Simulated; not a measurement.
Unnamed-code run on a sheet of MgS (4 atoms in the cell): self-consistent single point

Level of theory: PBEsol, default PAW files made with PBE (plane waves; the unnamed code).

Input as run:

Input for the unnamed code:
```yaml
# MgS
crystal:
  lattice:
    - [4.10678000, 0.00000000, 0.00000000]
    - [0.00000000, 4.10678000, 0.00000000]
    - [0.00000000, 0.00000000, 16.45082300]
  atoms:
    - { symbol: Mg, position: [0.50382400, 0.00202100, 0.57330400] }
    - { symbol: Mg, position: [0.00110300, 0.49428700, 0.42725800] }
    - { symbol: S, position: [0.00006400, 0.00135000, 0.49844900] }
    - { symbol: S, position: [0.49500900, 0.50234200, 0.50098900] }
basis:
  ecutwfc: 420.0
kpoints:
  mp_grid: { grid: [6, 6, 1] }
hamiltonian:
  xc: pbesol
  pseudopotentials: { kind: paw }
scf:
  occupations: { method: fermi_dirac, width: 0.05 }
output:
  forces: true
  eigenvalues: true
  stress: true
```

Output, abridged:

```
WARN dft: RAYON_NUM_THREADS=1 ignored (pool sized by the plan → 1); use --threads N
Pseudopotentials: kind: paw
Pseudopotential: Mg, paw, valence charge 10
Pseudopotential: S, paw, valence charge 6
Crystal: 4 atoms, lattice volume = 277.454 Å³
Basis set: ecut = 420 eV, 5391 PW (Γ), exchange–correlation on 60×60×240 points (8 copies of the dense FFT grid, shifted against one another)
Bands: 20, of which v1, the nominal top of the filled ones, is band 16 counted from 1 (15 counted from 0)
Symmetry: 1 space group operations
Space group: P1 (ITA 1), of the structure as read, at distance tolerance 6.5e-5 Å
k-points: 20 of 36 (time reversal used)
PAW frozen core: Mg, regenerated for the run's functional, and the local potential with it
PAW frozen core: S, regenerated for the run's functional, and the local potential with it
Initial density: superposition of atomic densities (neutral atoms: chi_scale 0, normalization atom), corrected by the library's trained network
Initial wavefunctions: pseudopotential atomic-orbital guess
Eigensolver: davidson
Functional: x = pbesol(κ = 0.804, μ = 0.12345679012345678), c = pbesol(β = 0.046)
SCF iter   1: F=—  HF=-5594.533666 eV  |F-HF|=—  |Δ(HF+E_count)|=         —  Δρ=6.92e-3  dr2=7.33e-1  ethr=1.77e-3  ⟨swp⟩=6.8  Hψ=2091  notcnv=0
all-band conjugate gradients solve this SCF's bands
preconditioner: auto → LDOS
SCF iter   2: F=—  HF=-5594.446648 eV  |F-HF|=—  |Δ(HF+E_count)|=   8.70e-2  Δρ=1.95e-3  dr2=1.53e-2  ethr=1.77e-3  ⟨swp⟩=2.1  Hψ=634  notcnv=0
SCF iter   3: F=—  HF=-5594.448581 eV  |F-HF|=—  |Δ(HF+E_count)|=   1.93e-3  Δρ=4.50e-4  dr2=3.29e-3  ethr=4.80e-5  ⟨swp⟩=3.0  Hψ=767  notcnv=0
SCF iter   4: F=—  HF=-5594.448429 eV  |F-HF|=—  |Δ(HF+E_count)|=   1.53e-4  Δρ=1.55e-4  dr2=3.25e-4  ethr=1.03e-5  ⟨swp⟩=1.4  Hψ=425  notcnv=0
SCF iter   5: F=—  HF=-5594.448425 eV  |F-HF|=—  |Δ(HF+E_count)|=   4.16e-6  Δρ=8.14e-5  dr2=4.07e-5  ethr=1.01e-6  ⟨swp⟩=2.1  Hψ=536  notcnv=0
SCF iter   6: F=—  HF=-5594.448502 eV  |F-HF|=—  |Δ(HF+E_count)|=   7.72e-5  Δρ=2.83e-5  dr2=4.42e-6  ethr=1.27e-7  ⟨swp⟩=2.0  Hψ=561  notcnv=0
SCF iter   7: F=—  HF=-5594.448503 eV  |F-HF|=—  |Δ(HF+E_count)|=   9.42e-7  Δρ=1.13e-5  dr2=6.01e-7  ethr=1.38e-8  ⟨swp⟩=2.1  Hψ=590  notcnv=0
SCF iter   8: F=-5594.448503 eV  HF=-5594.448503 eV  |F-HF|=9.87e-8  |Δ(HF+E_count)|=   1.39e-7  Δρ=3.32e-6  dr2=5.16e-8  ethr=3.13e-10  ⟨swp⟩=8.6  Hψ=2012  notcnv=0
SCF 1 converged in 8 iterations: F = -5594.448503 eV  dr2 = 5.16e-8
SCF converged after 8 iterations
Free energy (F): -5594.448503 eV
Harris-Foulkes:  -5594.448503 eV  (|F-HF|=9.87e-8)
Internal energy: -5594.416925 eV  (E = F + TS)
E sigma→0 (E₀):  -5594.432714 eV
Entropy (-TS):   -0.031577 eV (-7.894 meV/atom)
Fermi energy:    0.011096 eV
--- Per-component energies (eV) ---
  E_band       = -915.619548
  E_kinetic    = 374.418104
  E_local      = -12786.394355  (includes V_loc(G=0)·N_el)
  E_nonlocal   = 250.808467
  E_hartree    = 5780.518204
  E_xc         = -252.483137
  E_vxc        = -252.867075  (∫ρ·V_xc dr)
  E_paw        = -1730.550492  (= ΣΔE_a)
  E_vpaw       = -62.623892  (= ΣTr[D̂ρ^β])
  E_aug_tail   = -0.000006  (compensation charges beyond the density's cutoff)
  E_ewald      = 2769.024666
  E_core_change = 0.241623  (= ΣΔE_core)
  E_smearing   = -0.031577  (= −TS)
  E_closure    = 0.000000  (closes the sum)
  Σ components = -5594.448503   (vs F -5594.448503, Δ=0.00e0)
--- Forces (eV/Å), atoms counted from 1 ---
  atom   1  Mg    -0.08992381     0.01659572     0.05062199
  atom   2  Mg    -0.19480945     0.23385096    -0.12093859
  atom   3  S      0.04498356    -0.24533395     0.05946477
  atom   4  S      0.23976171    -0.00512200     0.01075571
  max |Σ_I F_I| component: 9.61e-5 eV/Å
--- Stress (GPa, compression-positive) ---
        5.747477       0.007994       0.073583
        0.007994       6.243234      -0.146474
        0.073583      -0.146474       0.116633
  P = ⅓ Tr σ = 4.0358 GPa (40.358 kbar)
  The stress holds the Pulay correction. Without it, at fixed plane waves, as pw.x and ABINIT print it: P = 4.0337 GPa
--- Band table (eV; the first three rows and the last of 20) ---
  k-point 0: bands = ["-76.0926", "-76.0567", "-43.0812", "-43.0476", "-43.0157", "-43.0121", "-42.9792", "-42.9757", "-14.8120", "-11.3172", "-5.7293", "-5.2670", "-5.2353", "-2.1628", "-1.0075", "-0.3306", "-0.2309", "0.4704", "2.0638", "2.4074"]
  k-point 1: bands = ["-76.0926", "-76.0567", "-43.0811", "-43.0476", "-43.0157", "-43.0124", "-42.9792", "-42.9760", "-14.6377", "-11.6498", "-5.5927", "-5.0403", "-5.0017", "-2.4625", "-1.1123", "-0.9216", "-0.6079", "0.6556", "2.6495", "2.7492"]
  k-point 2: bands = ["-76.0926", "-76.0567", "-43.0810", "-43.0476", "-43.0157", "-43.0130", "-42.9792", "-42.9767", "-14.1328", "-12.4483", "-5.0955", "-4.4512", "-4.3413", "-3.2695", "-2.2503", "-2.2030", "-0.0550", "1.1108", "3.0495", "3.2498"]
  k-point 19: bands = ["-76.0925", "-76.0567", "-43.0808", "-43.0474", "-43.0169", "-43.0133", "-42.9803", "-42.9769", "-13.0038", "-13.0025", "-6.9038", "-6.8985", "-3.6688", "-3.6675", "0.7237", "0.7411", "1.1596", "1.1718", "3.2713", "3.2740"]
```

The run converged in 8 iterations.

The starting cell was generated: these elements placed on a structure prototype, without a prior relaxation; it need not be a known phase or ordering of this composition. Its atoms were displaced at random.
